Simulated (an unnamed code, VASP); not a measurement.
## NiO: VASP beside the unnamed code

Wanted: the spread between two codes on one cell, functional and k mesh.

Calculated with the unnamed code; plane waves, with VASP 6.6.1 beside it; zone-centre phonons at PBEsol, DFT+U and relaxation of cell and atoms at PBEsol with D3(BJ), DFT+U.

## (1) The structure

It takes space group Fm-3m (No. 225, cubic). The conventional cell has a = 4.122 Å, b = 4.122 Å, c = 4.122 Å, α = 90.00°, β = 90.00°, γ = 90.00°. Ni has 6 O at 2.06 Å nearest. Nearest to O lie 6 Ni at 2.06 Å. Farther neighbours and most contacts between anions are not listed.

As a file:

```cif
data_structure
_symmetry_space_group_name_H-M 'P 1'
_symmetry_Int_Tables_number 1
_cell_length_a 2.9149
_cell_length_b 2.9149
_cell_length_c 2.9149
_cell_angle_alpha 60.000
_cell_angle_beta 60.000
_cell_angle_gamma 60.000
_cell_volume 17.51
loop_
_atom_site_label
_atom_site_type_symbol
_atom_site_fract_x
_atom_site_fract_y
_atom_site_fract_z
_atom_site_occupancy
Ni1 Ni 0.00000 0.00000 0.00000 1
O2 O 0.50000 0.50000 0.50000 1
```

## (2) the unnamed code: zone-centre phonons, PBEsol, DFT+U

The unnamed code runs on its default PAW (the set named soft_2) files.

Second derivatives magnify differences that forces hide, and they need a tight electronic threshold.

Contents of input.yaml:

```yaml
crystal:
  lattice:
    - [0.0, 2.0611530927, 2.0611530927]
    - [2.0611530927, 0.0, 2.0611530927]
    - [2.0611530927, 2.0611530927, 0.0]
  atoms:
    - { symbol: Ni, position: [0.0, 0.0, 0.0], spin: 1.0 }
    - { symbol: O, position: [0.5, 0.5, 0.5] }
hamiltonian:
  xc: pbesol
  pseudopotentials: { kind: paw }
  hubbard: { sites: [{ species: Ni, l: d, u_eff: 6.2 }] }
magnetization:
  spin_polarized: true
kpoints:
  mp_grid: { grid: [8, 8, 8] }
scf:
  occupations: { method: gaussian, width: 0.03 }
phonons:
  method: dfpt
  qpoints: [[0, 0, 0]]
```

On the command line:

```
$ dft run input.yaml --threads 4 --pin off --max-ram 9216MiB --backend cpu --events-out ev --progress --plain --runs-dir out
```

Numbers of over 12 decimals in the logs are rounded to 6 here.

What it wrote:

```text
Ni: projections on atomic orbitals take those of the free atom [Ne] 3s2 3p6 3d8 4s2, of charge +0.00 (hamiltonian.pseudopotentials.projection_atoms); the dataset's partial waves leave at most 1.6e-6 of an orbital's norm unspanned inside its sphere
O: projections on atomic orbitals take those of the free atom [He] 2s2 2p4, of charge +0.00 (hamiltonian.pseudopotentials.projection_atoms); the dataset's partial waves leave at most 1.9e-8 of an orbital's norm unspanned inside its sphere
Engine: dft, x86_64-unknown-linux-gnu
Pseudopotentials: kind: paw
Pseudopotential: Ni, paw, valence charge 18, recommended cutoff 420 eV (normal), Ni.paw
Pseudopotential: O, paw, valence charge 6, recommended cutoff 420 eV (normal), O.paw
Functional definition: PBEsol
  exchange = pbesol_x
  correlation = pbesol_c
Crystal: 2 atoms, lattice volume = 17.513 Å³
Basis set: ecut = 420 eV, 331 PW (Γ), exchange–correlation on 40×40×40 points (8 copies of the dense FFT grid, shifted against one another)
Bands: 17, of which v1, the nominal top of the filled ones, is band 12 counted from 1 (11 counted from 0)
Symmetry: 48 space group operations
Space group: Fm-3m (ITA 225), of the structure as read, at distance tolerance 2.6e-5 Å
Magnetic group: BNS 225.116 (UNI 1618), of the structure as read, at distance tolerance 2.6e-5 Å
k-points: 29 of 512
Non-local potential: Ni, projectors of the file, l = 0: 3, l = 1: 2, l = 2: 3, l = 3: 1
Non-local potential: O, projectors of the file, l = 0: 2, l = 1: 2, l = 2: 1
PAW form: soft (Blöchl's): semilocal exchange-correlation on the pseudo side does not see the compensation charge
PAW frozen core: Ni, regenerated for the run's functional, and the local potential with it (the file was generated under x = pbe(κ = 0.804, μ = 0.219515), c = pbe(β = 0.066725))
PAW frozen core: O, regenerated for the run's functional, and the local potential with it (the file was generated under x = pbe(κ = 0.804, μ = 0.219515), c = pbe(β = 0.066725))
PAW one-centre angular grid: Ni, 590 points (default); XC on 64 Gauss nodes
PAW one-centre angular grid: O, 110 points (default); XC on 64 Gauss nodes
Initial density: superposition of atomic densities (chi_scale 0.1, normalization cell, long waves kept (reshape's long-wave potential 0.00 eV rms))
Starting moments: Σ|m| = 1 μB on 1 of 2 sites
Initial wavefunctions: pseudopotential atomic-orbital guess
Functional: x = pbesol(κ = 0.804, μ = 0.123457), c = pbesol(β = 0.046)
SCF 1 converged in 15 iterations: F = -6363.148209 eV  dr2 = 9.85e-11
  greatest PAW one-centre occupation: 1.002 electrons in one spin orbital (limit 2), on the Ni atom at site 0 (counted from 0), in its partial waves of l = 1
Symmetry: 8 space group operations
k-points: 78 of 512
Initial density: read from a saved state, or passed on in memory by an earlier SCF of this step, an earlier step, the calling program or the single point that the run made first
Starting moments: Σ|m| = 1 μB on 1 of 2 sites; this step starts from the density that it was given
Initial wavefunctions: those read from a saved state, or passed on in memory by an earlier step or the calling program
a single point of the input's cell can leave the moments in the input for a lower state (scf.lower_state_search): this run first made a single point of its cell. This run's own SCFs start from the density of the state that the single point found, with the moments in the input. The single point stayed on the moments in the input.
k-points: 59 of 512 (irreducible under 8 space group operations, time reversal used)
iter 1 solved again at ethr=4.64e-9 eV; its pass at ethr=3.10e-3 eV (dr2=1.11e-6 eV) is discarded
SCF iter   1: F=—  HF=-6363.148209 eV  |F-HF|=—  |Δ(HF+E_count)|=         —  Δρ=5.38e-7 (↑5.38e-7 ↓3.35e-7)  dr2=5.83e-11  dr2_m=6.55e-12  M=2.000 μB ∫|m|=2.007 μB  β_m=0.30  ethr=4.64e-9  ⟨swp⟩=3.1  Hψ=15214  notcnv=0
preconditioner: auto → none  [insulator: Δε(μ)=1.888 eV  Ē_g=16.749 eV  σ=0.030 eV  W_gap=1.00  n_scr=8 (ndim 8)  ℏωp=35.5 eV  f_vac=0.000  D(μ)=0.00/eV (n_scr^D=0)  ε∞_Penn≈5.5]
SCF iter   2: F=-6363.148209 eV  HF=-6363.148209 eV  |F-HF|=5.46e-12  |Δ(HF+E_count)|=   8.70e-9  Δρ=1.68e-7 (↑1.68e-7 ↓1.63e-7)  dr2=1.83e-12  dr2_m=3.55e-12  M=2.000 μB ∫|m|=2.007 μB  ethr=1.00e-12  ⟨swp⟩=5.5  Hψ=11904  notcnv=0
SCF 2 converged in 2 iterations: F = -6363.148209 eV  dr2 = 1.83e-12
NSCF: frozen V_eff on 29 k-points
NSCF: frozen V_eff on 29 k-points
DFPT response loops at q = (0, 0, 0) (fractional): preconditioner auto → none (the input reference at scf.mixing.eps_inf says where Resta's filter doesn't serve); β = 0.30; Anderson in place of MSR1
SCF converged after 2 iterations
Magnetization: 2.0000 μB (13.0000 up, 11.0000 down)
Absolute magnetization: 2.0061 μB (∫|ρ↑−ρ↓|, with the PAW one-centre terms)
Spin contamination: 0.0016 ħ² per cell (⟨S²⟩ above its minimum at these occupations)
Per-site moments (μB) at R_I (Å): [(1.701078, 0.850226), (0.222979, 0.850226)]
Free energy (F): -6363.148209 eV
Harris-Foulkes:  -6363.148209 eV  (|F-HF|=5.46e-12)
Internal energy: -6363.148209 eV  (E = F + TS)
E sigma→0 (E₀):  -6363.148209 eV
Fermi energy:    15.411084 eV
--- Per-component energies (eV) ---
  E_band       = -341.122435
  E_kinetic    = 451.250802
  E_local      = -3918.106453  (includes V_loc(G=0)·N_el)
  E_nonlocal   = 691.372173
  E_hartree    = 1608.734633
  E_xc         = -155.257214
  E_vxc        = -200.139201  (∫ρ·V_xc dr)
  E_hubbard    = 0.825509  (on-site DFT+U / exact-exchange correction)
  E_vhub       = -23.973758  (the Hubbard potential's part of the band-sum identity)
  E_paw        = -1748.323575  (= ΣΔE_a)
  E_vpaw       = -558.998284  (= ΣTr[D̂ρ^β])
  E_aug_tail   = 0.003067  (compensation charges beyond the density's cutoff)
  E_ewald      = -3293.879728
  E_core_change = 0.232577  (= ΣΔE_core)
  E_smearing   = -0.000000  (= −TS)
  E_closure    = -0.000000  (closes the sum)
  Σ components = -6363.148209   (vs F -6363.148209, Δ=0.00e0)
--- Band table (eV; the first three rows and the last of 118) ---
  k-point 0 ↑: bands = [... 8 lower, 8.7331, 8.7331, 12.4625, 12.4625, 12.4625, 16.8600, 32.7506, 33.9778, ... 1 higher]
  k-point 1 ↑: bands = [... 8 lower, 8.8016, 8.8016, 11.6736, 12.8219, 12.8219, 17.9345, 30.1053, 33.3950, ... 1 higher]
  k-point 2 ↑: bands = [... 8 lower, 9.0441, 9.0441, 10.9368, 13.5637, 13.5637, 19.6581, 27.3022, 31.4614, ... 1 higher]
  k-point 58 ↓: bands = [... 8 lower, 10.9770, 11.6465, 11.6465, 17.1965, 17.7185, 24.4590, 26.3008, 26.3008, ... 1 higher]
Occupation matrices written to <dir>
--- Phonons (Γ-DFPT): 2 representative perturbations + reference (Σ response iterations 12) ---
  ASR residual: 9.564e-5 → 0.000e0 eV/Å²; symmetrization residual: 1.156e-10 eV/Å²
  ASR residual per site (eV/Å²): 5.03e-5 9.56e-5
  Γ frequencies (cm⁻¹): 0.00 0.00 0.00 372.78 372.78 372.78
  non-analytic LO–TO correction: not included (Born effective charges unavailable; polar crystals: no LO–TO splitting at Γ)
--- Phonons (arbitrary-q DFPT): 1 explicit q-point ---
  q = [0, 0, 0] (of the zone-centre solve; hermiticity 3.60e-11, symmetrization 4.42e-13): -0.00 0.00 0.00 372.78 372.78 372.78
  sum rule: each row above includes the acoustic sum rule's correction from the zone centre's row sums; it moved no ω² by more than (1.27 cm⁻¹)²
```

Wall time 5.8 s (4 threads of Intel Xeon Platinum 8259CL at 2.50GHz (Skylake/Cascade Lake), shared host); peak memory 0.59 GiB.

[end of part 1 of 3]

[Lines on the potential files, build, host, timing and source positions are cut from VASP's logs without a mark.]

[Logs are printed without paths, hosts, clocks, repeated set-up lines and the standing remarks that a program may print on its own settings, such as how far it seeks lower states.]

[Hosts, paths, dates, database ids (printed as entryN), source tags and the programs' standing remarks are cut or masked in the printed files.]
